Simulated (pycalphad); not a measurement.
All values are pycalphad results on the COST 507 light-alloy database (1999) (1 atm), not direct measurements. No gas phase is included, though pure Zn would boil below 1177 °C. The database dates from 1999; later assessments differ in places, in temperatures and in the compounds included. Diffusion is slow at the low end, where real alloys seldom reach equilibrium.

**Cu-1.008Zn (wt.%): equilibrium cooling sequence**

```csv
T (°C),phases above,phases below
1081.3,liquid,fcc + liquid
1079.9,fcc + liquid,fcc
```

Changes were sought between steps of 50 K, so a narrower field can be missed.
